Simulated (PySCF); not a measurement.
Gas-phase reaction: 4 GaCl + 2 CCl4 = 4 GaCl2 + C2Cl4

Method: PySCF energies (xtb for GFN2) plus ideal-gas RRHO corrections (1 bar). † marks an energy on the PBE0/def2-TZVP geometry and frequencies; other levels use their own. MP2 and CCSD(T) freeze the core. Open shells (unrestricted): GaCl2 (multiplicity 2); the rest are closed-shell singlets. GFN2 has no spin-polarisation term. Ga: all electrons, no relativistic terms. GaCl2: computed as isolated molecules; such fragments, hydroxides, amides, oligomers or adducts are transient or little studied in the gas. MP2 isn't extrapolated to the basis-set limit; its ΔH°(298 K) is -291.2 kJ in def2-SVP and -247.6 kJ in def2-TZVPP. CCSD(T) isn't extrapolated to the basis-set limit; its ΔH°(298 K) is -238.7 kJ in def2-SVP and -216.8 kJ in def2-TZVPP. The harmonic model lacks anharmonicity and excited electronic states, which grow with temperature; levels with a mode under 35 cm⁻¹ are left out. Soft modes under 120 cm⁻¹ make the harmonic entropy rough for GaCl2, C2Cl4.

| level | ΔE electronic, kJ | ΔH°(298 K), kJ | ΔS°(298 K), J/K | ΔG°(600 K), kJ |
|---|---|---|---|---|
| BLYP/def2-TZVP† | -141 | -137 | -29 | -119 |
| CCSD(T)/def2-TZVPP† | -221 | -217 | -29 | -199 |
| GFN2-xTB | -217 | -213 | -12 | -206 |
| HF/def2-TZVP† | -390 | -385 | -29 | -368 |
| MP2/def2-SVP† | -295 | -291 | -29 | -273 |
| PBE/def2-SVP | -198 | -194 | -25 | -179 |
| PBE/def2-TZVP† | -180 | -176 | -29 | -159 |
| PBE0/def2-QZVP† | -226 | -221 | -29 | -204 |
| PBE0/def2-SVP† | -245 | -241 | -29 | -223 |
| PBE0/def2-TZVP | -226 | -222 | -29 | -204 |
| r2SCAN/def2-TZVP† | -277 | -273 | -29 | -256 |
ΔH° is lowest at HF/def2-TZVP† and highest at BLYP/def2-TZVP†. No reference value is set beside these.
